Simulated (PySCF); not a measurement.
Gas-phase reaction: 3 CH₃CHF₂ + 2 H₂ = 3 F₂ + 2 C₃H₈

Computed with PySCF and rigid-rotor harmonic-oscillator thermochemistry at 1 bar. † marks an energy on the PBE0/def2-TZVP geometry and frequencies; other levels use their own. 6-31G* has spherical d functions here. All species are closed-shell singlets. B3LYP is the form with VWN-RPA correlation. The harmonic model lacks anharmonicity and excited electronic states, which grow with temperature; levels with a mode under 35 cm⁻¹ are left out. Internal rotation in CH₃CHF₂, C₃H₈ is treated as a harmonic vibration of one conformer, which makes the entropy rough.

ΔH° and ΔS° at 298 K: B3LYP/6-31G* 1275 kJ, 40 J/K; B3LYP/def2-TZVP† 1302 kJ, 38 J/K; HF/6-31G* 1426 kJ, 41 J/K.

### Question
With the heat capacities included, give log10 K (1 bar) at 800, 1000, 1200, 1400, 1800 K from B3LYP/6-31G*, B3LYP/def2-TZVP†, HF/6-31G*.

### Answer
```csv
T (K),B3LYP/6-31G*,B3LYP/def2-TZVP†,HF/6-31G*
800,-81.6,-83.5,-91.4
1000,-65.1,-66.6,-73.0
1200,-54.2,-55.4,-60.7
1400,-46.3,-47.4,-51.9
1800,-35.9,-36.8,-40.2
```
